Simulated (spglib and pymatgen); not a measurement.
Data:

```cif
data_Mn6O18Sr6
_chemical_formula_sum 'Sr6 Mn6 O18'
_space_group_name_H-M_alt 'P 1'
_space_group_IT_number 1
_cell_length_a 5.42141
_cell_length_b 5.42141
_cell_length_c 13.37753
_cell_angle_alpha 90.000
_cell_angle_beta 90.000
_cell_angle_gamma 120.000
loop_
_space_group_symop_operation_xyz
  'x, y, z'
loop_
_atom_site_label
_atom_site_type_symbol
_atom_site_fract_x
_atom_site_fract_y
_atom_site_fract_z
_atom_site_occupancy
Sr1 Sr 0.00000 0.00000 0.75000 1
Sr2 Sr 0.00000 0.00000 0.25000 1
Sr3 Sr 0.66667 0.33333 0.91022 1
Sr4 Sr 0.33333 0.66667 0.08978 1
Sr5 Sr 0.33333 0.66667 0.41022 1
Sr6 Sr 0.66667 0.33333 0.58978 1
Mn1 Mn 0.00000 0.00000 0.00000 1
Mn2 Mn 0.00000 0.00000 0.50000 1
Mn3 Mn 0.66667 0.33333 0.15585 1
Mn4 Mn 0.33333 0.66667 0.84415 1
Mn5 Mn 0.33333 0.66667 0.65585 1
Mn6 Mn 0.66667 0.33333 0.34415 1
O1 O 0.48561 0.97122 0.75000 1
O2 O 0.51439 0.02878 0.25000 1
O3 O 0.51439 0.48561 0.25000 1
O4 O 0.48561 0.51439 0.75000 1
O5 O 0.02878 0.51439 0.75000 1
O6 O 0.97122 0.48561 0.25000 1
O7 O 0.16466 0.32931 0.91888 1
O8 O 0.83535 0.67069 0.08112 1
O9 O 0.83535 0.16466 0.41888 1
O10 O 0.16466 0.83535 0.58112 1
O11 O 0.67069 0.83535 0.91888 1
O12 O 0.32931 0.16466 0.08112 1
O13 O 0.83535 0.67069 0.41888 1
O14 O 0.16466 0.32931 0.58112 1
O15 O 0.16466 0.83535 0.91888 1
O16 O 0.83535 0.16466 0.08112 1
O17 O 0.32931 0.16466 0.41888 1
O18 O 0.67069 0.83535 0.58112 1
```

Reduce this cell to its standard setting and name the space group.

Hexagonal, point group 6/mmm, Pearson symbol hP30; the primitive cell holds 30 atoms. Sites, in one of the equivalent choices of origin:

Space group P6₃/mmc (No. 194); a = b = 5.4214 Å, c = 13.3775 Å, α = β = 90.00°, γ = 120.00°

```tsv
atom	site	symmetry	x	y	z
Sr	2b	-6m2	0.0000	0.0000	0.2500
Sr	4f	3m.	0.3333	0.6667	0.0898
Mn	2a	-3m.	0.0000	0.0000	0.0000
Mn	4f	3m.	0.6667	0.3333	0.1558
O	6h	mm2	0.5144	0.0288	0.2500
O	12k	.m.	0.3293	0.1647	0.0811
```

Structure: Materials Project mp-1193101, relaxed with DFT. Worked out with spglib and pymatgen to 0.01 Å.
